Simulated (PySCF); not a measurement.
Gas-phase reaction: 2 InH₂Cl + 2 Cl = 2 InHCl₂ + H₂

Method: PySCF energies (xtb for GFN2) plus ideal-gas RRHO corrections (1 bar). † marks an energy on the PBE0/def2-TZVP geometry and frequencies; other levels use their own. CCSD(T) freezes the core. Open shells (unrestricted): Cl (multiplicity 2, electronic degeneracy 6); the rest are closed-shell singlets. GFN2 has no spin-polarisation term. Spin-orbit splitting is ignored; it lowers the true energy and changes the entropy of Cl. B3LYP is the form with VWN-RPA correlation. In: scalar-relativistic def2 core potential, no spin-orbit coupling. InH₂Cl, InHCl₂: computed as isolated molecules; such fragments, hydroxides, amides, oligomers or adducts are transient or little studied in the gas. CCSD(T) isn't extrapolated to the basis-set limit; its ΔH°(298 K) is -572.5 kJ in def2-SVP and -603.8 kJ in def2-TZVPP. The harmonic model lacks anharmonicity and excited electronic states, which grow with temperature; levels with a mode under 35 cm⁻¹ are left out. Soft modes under 120 cm⁻¹ make the harmonic entropy rough for InHCl₂.

```
level                ΔE electronic, kJ  ΔH°(298 K), kJ  ΔS°(298 K), J/K  ΔG°(1000 K), kJ
-------------------  -----------------  --------------  ---------------  ---------------
B3LYP/def2-TZVP†                  -599            -596             -131             -467
BLYP/def2-TZVP†                   -598            -595             -131             -466
CCSD(T)/def2-TZVPP†               -607            -604             -131             -475
GFN2-xTB                          -627            -625             -126             -500
PBE/def2-TZVP†                    -634            -631             -131             -502
PBE0/def2-QZVP†                   -621            -618             -131             -489
PBE0/def2-TZVP                    -622            -619             -131             -490
LDA/def2-TZVP†                    -699            -696             -131             -567
ωB97X-V/def2-TZVP†                -625            -622             -131             -493
```
ΔH° is lowest at LDA/def2-TZVP† and highest at BLYP/def2-TZVP†. No reference value is set beside these.
